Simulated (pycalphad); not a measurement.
Computed with pycalphad from the COST 507 light-alloy database (1999), at 1 atm. The data set is of 1999 and partly superseded. Kinetics are ignored, which matters at the lower temperatures.

Task: How does the equilibrium phase assembly of Mn-2.623Al (wt.%) change on cooling from 1650 K to 510 K?

Result: 
| T (K) | phases above | phases below |
|---|---|---|
| 1553.4 | liquid | bcc + liquid |
| 1547.0 | bcc + liquid | bcc |
| 1388.1 | bcc | bcc + fcc |
| 1384.6 | bcc + fcc | fcc |
| 1326.8 | fcc | β-Mn |
| 861.2 | β-Mn | α-Mn + β-Mn |
| 763.6 | α-Mn + β-Mn | α-Mn |
Changes were sought between steps of 20 K, so a narrower field can be missed.
